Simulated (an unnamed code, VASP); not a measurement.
## Hf2NO2 (Hf2NO2 MXene monolayer): VASP beside the unnamed code

Aim: how closely do two programs agree when they are given the same cell, functional and k mesh? Of the first pair: The structure shown is the start of the unnamed-code relaxation below; VASP solves that cell, so the two are compared at the walk's first step.

Program: the unnamed code. Level of theory: plane waves, with VASP 6.6.1 beside it; PBE with D3(BJ). Results are calculated unless marked as measured.

## 1. The structure

The cell holds 5 atoms: 2 O, 2 Hf and 1 N. Its edges and angles: a = 3.217 Å, b = 3.218 Å, c = 41.025 Å, α = 90.0°, β = 90.0°, γ = 120.0°. Vacuum lies along c.

As a file:

```cif
data_structure
_symmetry_space_group_name_H-M 'P 1'
_symmetry_Int_Tables_number 1
_cell_length_a 3.2175
_cell_length_b 3.2175
_cell_length_c 41.0246
_cell_angle_alpha 90.000
_cell_angle_beta 90.000
_cell_angle_gamma 120.000
_cell_volume 367.80
loop_
_atom_site_label
_atom_site_type_symbol
_atom_site_fract_x
_atom_site_fract_y
_atom_site_fract_z
_atom_site_occupancy
O1 O 0.33333 0.66667 0.43876 1
O2 O 0.66667 0.33333 0.56124 1
Hf3 Hf 0.66667 0.33333 0.46905 1
Hf4 Hf 0.33333 0.66667 0.53095 1
N5 N 0.00000 0.00000 0.50000 1
```

## 2. The unnamed code: relaxation, PBE with D3(BJ)

The unnamed code runs on its PAW soft_1 files.

The two programs are compared at the cell with which this relaxation starts, whose forces are those of its first step.

input.yaml

```yaml
crystal:
  lattice:
    - [3.2175, 0.0, 0.0]
    - [-1.60875, 2.7864367367, 0.0]
    - [0.0, 0.0, 41.0246026426]
  atoms:
    - { symbol: O, position: [0.3333333333, 0.6666666667, 0.4387611053] }
    - { symbol: Hf, position: [0.6666666667, 0.3333333333, 0.4690541847], spin: 1.0 }
    - { symbol: "N", position: [0.0, 0.0, 0.5] }
    - { symbol: Hf, position: [0.3333333333, 0.6666666667, 0.5309458153], spin: 1.0 }
    - { symbol: O, position: [0.6666666667, 0.3333333333, 0.5612388947] }
  periodic: [true, true, false]
magnetization:
  spin_polarized: true
kpoints:
  mp_grid: { grid: [12, 12, 1] }
hamiltonian:
  xc: pbe
  dispersion: d3bj
  pseudopotentials: { kind: paw, paw: { folder: soft_1 } }
scf:
  occupations: { method: fermi_dirac, width: 0.05 }
  convergence: { dr2_threshold: 1.0e-09 }
relax:
  f_tol: 0.004
  max_steps: 90
  cell: {}
output:
  write_potential: true
  write_density: true
  volumetric_format: npy
```

Command:

```bash
$ dft run input.yaml --threads 2 --pin off --max-ram 3072MiB --backend cpu --events-out ev --progress --plain --runs-dir out
```

Numbers of over 12 decimals in the logs are rounded to 6 here.

The program printed:

```text
Warning: relax.cell: scf.convergence.dr2_threshold = 1e-9 eV is looser than the 2.2149504457e-10 eV advised for a relaxation that steers and ends on the stress (1e-10 eV for each atom of the cell: 5, times the square of relax.cell.stress_2d_tol = 0.05 N/m over 15.0 Å (the atoms' height at the walk's start and 5 Å past either face), 3.328e-2 GPa, over a crystal's default 0.05). What an SCF threshold leaves in a stress goes as its square root, and in the free energy as the threshold itself, and one threshold admits the most on a small cell: [figures from the program's tests cut] Set scf.convergence.dr2_threshold to 2.2149504457e-10 eV or tighter. [rest of the remark cut]
Engine: dft, aarch64-unknown-linux-gnu
Pseudopotentials: kind: paw
Pseudopotential: O, paw, valence charge 6, recommended cutoff 420 eV (normal), soft_1/O.paw
Pseudopotential: Hf, paw, valence charge 26, recommended cutoff 420 eV (normal), soft_1/Hf.paw
Pseudopotential: N, paw, valence charge 5, recommended cutoff 420 eV (normal), soft_1/N.paw
Functional definition: PBE
  parameter kappa = 0.804
  parameter beta = 0.066725
  exchange = pbe_x(kappa = kappa, mu = beta*pi^2/3)
  correlation = pbe_c(beta = beta)
Crystal: 5 atoms, lattice volume = 367.800 Å³
Basis set: ecut = 420 eV, 7325 PW (Γ), exchange–correlation on 48×48×576 points (8 copies of the dense FFT grid, shifted against one another)
Bands: 43, of which v1, the nominal top of the filled ones, is band 35 counted from 1 (34 counted from 0)
Symmetry: 12 space group operations
Space group: P-3m1 (ITA 164), of the structure as read, at distance tolerance 7.2e-5 Å
Magnetic group: BNS 164.85 (UNI 1315), of the structure as read, at distance tolerance 7.2e-5 Å
k-points: 19 of 144
Non-local potential: O, projectors of the file, l = 0: 2, l = 1: 2, l = 2: 1
Non-local potential: Hf, projectors of the file, l = 0: 3, l = 1: 2, l = 2: 2, l = 3: 3
Non-local potential: N, projectors of the file, l = 0: 2, l = 1: 2, l = 2: 1
PAW form: soft (Blöchl's): semilocal exchange-correlation on the pseudo side does not see the compensation charge
PAW one-centre angular grid: O, 110 points (default); XC on 64 Gauss nodes
PAW one-centre angular grid: Hf, 590 points (default); XC on 64 Gauss nodes
PAW one-centre angular grid: N, 110 points (default); XC on 64 Gauss nodes
Initial density: superposition of atomic densities (neutral atoms: chi_scale 0, normalization atom)
Starting moments: Σ|m| = 2 μB on 2 of 5 sites
Initial wavefunctions: pseudopotential atomic-orbital guess
Functional: x = pbe(κ = 0.804, μ = 0.219515), c = pbe(β = 0.066725)
SCF iter   1: F=—  HF=-32975.773055 eV  |F-HF|=—  |Δ(HF+E_count)|=         —  Δρ=3.51e-2 (↑3.51e-2 ↓3.42e-2)  dr2=2.14e1  dr2_m=1.59e-1  M=0.447 μB ∫|m|=0.615 μB  β_m=0.30  ethr=3.10e-3  ⟨swp⟩=13.7  Hψ=10134  notcnv=0  defer=5
Mixer restart at iter 1: flushing history
preconditioner: auto → LDOS  [metal: Δε(μ)=0.048 eV  Ē_g=17.445 eV  σ=0.050 eV  W_gap=0.23  n_scr=26 (ndim 8)  ℏωp=15.6 eV  f_vac=0.805  D(μ)=0.64/eV (n_scr^D=6)]
spin=Collinear: LDOS preconditioning applied to the charge; magnetization (m = ρ↑ − ρ↓) channel mixes plain (no charge-response kernel on spin).
SCF iter   2: F=—  HF=-32971.165590 eV  |F-HF|=—  |Δ(HF+E_count)|=    4.61e0  Δρ=1.24e-2 (↑1.24e-2 ↓1.07e-2)  dr2=2.18e0  dr2_m=8.14e-2  M=0.393 μB ∫|m|=0.561 μB  β_m=0.36  ethr=3.10e-3  ⟨swp⟩=4.4  Hψ=4574  notcnv=0  defer=74
preconditioner: auto → Resta (q_TF=auto, 2.064 Å⁻¹)  ε∞=1.8  [insulator: Δε(μ)=0.118 eV  Ē_g=17.875 eV  σ=0.050 eV  W_gap=0.52  n_scr=26 (ndim 8)  ℏωp=15.6 eV  f_vac=0.809  D(μ)=1.07/eV (n_scr^D=8)  ε∞_Penn≈1.8  vacuum switching on, ρ_ref=2.3e-2 e/Å³]
spin=Collinear: Resta preconditioning applied to the charge; magnetization (m = ρ↑ − ρ↓) channel mixes plain (no charge-response kernel on spin).
SCF iter   3: F=—  HF=-32970.805850 eV  |F-HF|=—  |Δ(HF+E_count)|=   3.60e-1  Δρ=7.08e-3 (↑7.08e-3 ↓6.45e-3)  dr2=2.55e-1  dr2_m=3.25e-2  M=0.267 μB ∫|m|=0.422 μB  β_m=0.52  ethr=3.10e-3  ⟨swp⟩=3.3  Hψ=3279  notcnv=0  defer=67
SCF iter   4: F=—  HF=-32970.963997 eV  |F-HF|=—  |Δ(HF+E_count)|=         —  Δρ=4.68e-3 (↑4.68e-3 ↓4.04e-3)  dr2=2.96e-1  dr2_m=1.61e-2  M=0.082 μB ∫|m|=0.172 μB  β_m=0.52  ethr=3.70e-4  ⟨swp⟩=4.0  Hψ=4166  notcnv=0  defer=65
[...]
spin=Collinear: LDOS preconditioning applied to the charge; magnetization (m = ρ↑ − ρ↓) channel mixes plain (no charge-response kernel on spin).
SCF iter   2: F=—  HF=-32971.898719 eV  |F-HF|=—  |Δ(HF+E_count)|=   4.23e-6  Δρ=8.84e-7 (↑8.84e-7 ↓8.80e-7)  dr2=3.55e-9  dr2_m=3.06e-13  M=-0.000 μB ∫|m|=0.000 μB  β_m=0.45  ethr=2.07e-11  ⟨swp⟩=7.5  Hψ=8498  notcnv=0
SCF iter   3: F=—  HF=-32971.898719 eV  |F-HF|=—  |Δ(HF+E_count)|=   1.80e-8  Δρ=5.45e-7 (↑5.45e-7 ↓5.45e-7)  dr2=7.66e-10  dr2_m=1.59e-13  M=-0.000 μB ∫|m|=0.000 μB  β_m=0.56  ethr=5.14e-12  ⟨swp⟩=3.2  Hψ=3654  notcnv=0
SCF iter   4: F=-32971.898719 eV  HF=-32971.898719 eV  |F-HF|=1.48e-9  |Δ(HF+E_count)|=   2.67e-9  Δρ=1.58e-7 (↑1.58e-7 ↓1.58e-7)  dr2=7.76e-11  dr2_m=2.06e-14  M=-0.000 μB ∫|m|=0.000 μB  ethr=1.11e-12  ⟨swp⟩=17.2  Hψ=18921  notcnv=0
the starting moments were not kept: the SCF closed with an absolute magnetisation of 4.7e-7 μB, where they sum to 2 μB in size (2 sites). That is at most 0.1 of that sum. Measured as dr2_m measures the in/out step, that magnetisation stands 1.5e-14 eV from none, at or under the dr2_threshold of 1.0e-9 eV: it is no larger than a step whose dr2_m would equal this threshold.
SCF 7 converged in 4 iterations: F = -32971.898719 eV  dr2 = 7.76e-11
relax step   7: F+E_penalty+E_count = -32971.89871891 eV  Δ(F+E_penalty+E_count) = +2.899e-4 eV  max|allowed force component| = 2.962e-3 eV/Å  Δτ_max = 0.0000 Å  P = -0.002 N/m  Ω = 367.117 Å³  fix = [c, alpha, beta]  reactions: c -0.000 N/m  stress off target by 2.02e-3 N/m on what of the cell is left free  SCF on the basis re-selected at this cell (its energy is not comparable with the rows above)  (4 SCF iters)
basis re-selected at this cell: Δ(F+E_penalty+E_count) = +2.899e-4 eV, ΔP = -0.008 N/m vs the last step (what re-selecting the basis moved, of the pressure what is left beyond the Pulay correction that the steps carried, after the strain that the cell walked since its last selection, with what the two solves' SCF thresholds leave and, on support functions, any second-order correction that the steps lacked; it is no m [...]
WARN: The output density's exchange-correlation potential varies sharply where the density is thin. Do not read a vacuum level from v_tot or v_xc, or from such a field of the output density. On a cell that repeats whose density bears no net charge and no dipole along the vacuum's axis use v_es (v_loc + v_h of the components); under efield.dipole_correction with no amplitude use v_es + v_field, which holds any externa [...]
SCF converged after 4 iterations
Magnetization: -0.0000 μB (34.5000 up, 34.5000 down)
Absolute magnetization: 0.0000 μB (∫|ρ↑−ρ↓|, with the PAW one-centre terms)
Spin contamination: 0.0000 ħ² per cell (⟨S²⟩ above its minimum at these occupations)
Per-site moments (μB) at R_I (Å): [(-1.4415340737967231e-8, 0.867742), (-5.832933829747394e-8, 0.867742), (1.5651603515934388e-8, 0.943236), (-5.832933837334292e-8, 0.867742), (-1.441534067457967e-8, 0.867742)]
Free energy (F): -32971.898719 eV
Harris-Foulkes:  -32971.898719 eV  (|F-HF|=1.48e-9)
Internal energy: -32971.879525 eV  (E = F + TS)
E sigma→0 (E₀):  -32971.889122 eV
Entropy (-TS):   -0.019194 eV (-3.839 meV/atom)
Fermi energy:    -4.545313 eV
--- Per-component energies (eV) ---
  E_band       = -1526.494451
  E_kinetic    = 1279.910392
  E_local      = -419913.402653  (includes V_loc(G=0)·N_el)
  E_nonlocal   = 264.458005
  E_hartree    = 208921.459941
  E_xc         = -736.227764
  E_vxc        = -768.560514  (∫ρ·V_xc dr)
  E_paw        = -15851.851804  (= ΣΔE_a)
  E_vpaw       = -231.822336  (= ΣTr[D̂ρ^β])
  E_aug_tail   = 0.002481  (compensation charges beyond the density's cutoff)
  E_ewald      = 193064.729381
  E_disp       = -0.957505  (pairwise vdW)
  E_smearing   = -0.019194  (= −TS)
  E_closure    = -0.000000  (closes the sum)
  Σ components = -32971.898719   (vs F -32971.898719, Δ=0.00e0)
--- Forces (eV/Å), atoms counted from 1 ---
  atom   1  O      0.00000000    -0.00000000    -0.00197848
  atom   2  Hf     0.00000000    -0.00000000     0.00296166
  atom   3  N      0.00000000     0.00000000     0.00000000
  atom   4  Hf    -0.00000000     0.00000000    -0.00296166
  atom   5  O      0.00000000     0.00000000     0.00197848
  max |Σ_I F_I| component: 4.34e-19 eV/Å
--- 2D stress c σ (N/m, compression-positive) ---
       -0.002022      -0.000000       0.000000
       -0.000000      -0.002022       0.000000
        0.000000       0.000000      -0.000000
  P = ½ c Tr σ = -0.0020 N/m
--- Band table (eV; the first three rows and the last of 38) ---
  k-point 0 ↑: bands = [... 31 lower, -8.3585, -7.8983, -7.8983, -3.9028, -3.9028, -3.8145, -2.2019, -2.0398, ... 4 higher]
  k-point 1 ↑: bands = [... 31 lower, -8.3649, -8.1826, -8.0615, -4.0838, -3.6712, -3.6370, -2.1521, -1.9808, ... 4 higher]
  k-point 2 ↑: bands = [... 31 lower, -9.2180, -8.4037, -8.0456, -4.5204, -3.2702, -3.1414, -1.9206, -1.7284, ... 4 higher]
  k-point 18 ↓: bands = [... 31 lower, -9.6618, -9.0281, -9.0281, -3.4390, -2.8644, -2.8644, -1.6301, -1.0291, ... 4 higher]
  the weakly bound empty levels are not read free of the cell's end (no_gap_told)
--- Relaxed structure (6 steps of the walk, 6 accepted, 1 SCFs on fresh bases) ---
  F+E_penalty+E_count = -32971.89871891 eV   max|allowed force component| = 2.962e-3 eV/Å   (the final SCF, on the basis selected at the relaxed cell)
  cell:  # Å, volume = 367.1175 Å³
    - [3.214512, 0, 0]
    - [-1.607256, 2.783849, 0]
    - [0, 0, 41.0246026426]
  atoms:
    - { symbol: O, position: [0.333333, 0.666667, 0.443298] }
    - { symbol: Hf, position: [0.666667, 0.333333, 0.467439] }
    - { symbol: N, position: [0, 0, 0.500000] }
    - { symbol: Hf, position: [0.333333, 0.666667, 0.532561] }
    - { symbol: O, position: [0.666667, 0.333333, 0.556702] }
```

It took 3.3 min on 2 threads of Arm Neoverse V1, shared host; peak memory 0.9 GiB.

[end of part 1 of 2]

[Lines on the potential files, build, host, timing and source positions are cut from VASP's logs without a mark.]

[Logs are printed without paths, hosts, clocks, repeated set-up lines and the standing remarks that a program may print on its own settings, such as how far it seeks lower states.]

[Hosts, paths, dates, database ids (printed as entryN), source tags and the programs' standing remarks are cut or masked in the printed files.]

[VASP runs that did not converge can be left out without a line of their own.]
